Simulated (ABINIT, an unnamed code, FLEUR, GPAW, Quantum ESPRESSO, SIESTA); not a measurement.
One structure in several programs: NiS₂ (P1, 3 atoms in the cell)

Self-consistent single point.

```
CELL_PARAMETERS angstrom
      0.00000     2.84673     2.84673
      2.84673     0.00000     2.84673
      2.84673     2.84673     0.00000
ATOMIC_POSITIONS crystal
  Ni 0.99401 0.00847 0.97771
  S  0.24837 0.23639 0.27566
  S  0.75762 0.75514 0.74663
```
Moments meant for the start (each program seeds them in its own way; μB, in the order of the atoms Ni S S): 2.0 0.0 0.0.

All programs got the same cell, k-point mesh and kind of occupations, and the same starting moments (in the unnamed code's words: kpoints.mp_grid.grid = 5 5 5; magnetization.spin_polarized = true; scf.occupations.method = gaussian; scf.occupations.width = 0.1 eV); potentials, basis and cutoffs are each program's usual ones.

```csv
code,model,pressure (GPa),largest force (eV/Å),size of the net moment (μB/atom),cutoff
Quantum ESPRESSO,"PBEsol, PSlibrary PAW (PBE) pseudopotentials",-4.89,0.265,0.16,50 Ry
ABINIT,"PBEsol, PAW (JTH v2.0 PBE PAW, files made for PBE)",-7.81,0.150,0.00,30 Ha
FLEUR,"PBEsol, all-electron FLAPW (FLEUR), scalar-relativistic valence",–,0.259,0.16,Kmax 4.1 1/bohr
unnamed code,"PBEsol, PAW files made with PBE",-4.75,0.261,0.17,420 eV
SIESTA,"GGA PBEsol, numerical atomic orbitals DZP, PseudoDojo PBEsol standard norm-conserving potentials (rewritten from UPF to PSML)",-7.33,0.408,0.21,grid 350 Ry
GPAW,"PBEsol, GPAW PAW datasets PBEsol (made by gpaw-setup)",-3.96,0.283,0.16,850 eV
```

Size of the force on each atom (eV/Å): Sizes of forces hide their directions.

```csv
code,Ni1,S2,S3
Quantum ESPRESSO,0.078,0.265,0.212
ABINIT,0.082,0.150,0.138
FLEUR,0.076,0.259,0.210
unnamed code,0.074,0.261,0.214
SIESTA,0.090,0.408,0.337
GPAW,0.090,0.283,0.215
```

A dash marks a value that a program does not give, or that is left out as unsure.

The net moments differ, which can mean other magnetic states; other values may part for that reason too.

The spread over the programs that give each value: pressure within 3.85 GPa; largest force within 0.258 eV/Å; size of the net moment within 0.21 μB/atom.

The starting cell comes from a database of computed structures (which also holds hypothetical and non-ambient phases and stackings), without a prior relaxation at this level. Its atoms were displaced at random from the sites of space group no. 225. On the unnamed code's run: The moments shrank to a small part of their start, a low-spin state that need not be the lowest. In the base run, with a pressure of about -5 GPa the cell is away from its equilibrium volume at this level.

Q: Why do the programs differ, and what cannot be compared?

A: Differences of this kind can come from the potentials, where these differ, and from what each basis and cutoff leave unconverged. The valence holds different numbers of electrons (Quantum ESPRESSO 22, ABINIT 30, FLEUR 28, the unnamed code 30, SIESTA 30, GPAW 28). The zero of total energies and Fermi levels follows the potentials and each program's conventions, so they are not compared here. SIESTA uses small atom-centred bases, whose incompleteness enters pressures, forces and empty levels differently from a plane-wave cutoff. FLEUR treats all electrons, but the usual bases taken here (sphere radii, linearisation, local orbitals, empty states) were not tested for convergence, so the values are no reference for the others. The unnamed code's pressure is given at a fixed set of plane waves, as the other plane-wave codes print theirs; with its correction for the finite basis it is -4.70 GPa. Site moments depend on each program's spheres or projections; the total moment of the cell does not. In the pressure, ABINIT (by 2.99) and SIESTA (by 2.50) lie more than 1 GPa from the median of the plane-wave programs. In the force vectors, ABINIT (by 0.121) and SIESTA (by 0.146) lie more than 0.08 eV/Å from the median of the plane-wave programs.

Keys are those of the unnamed code.
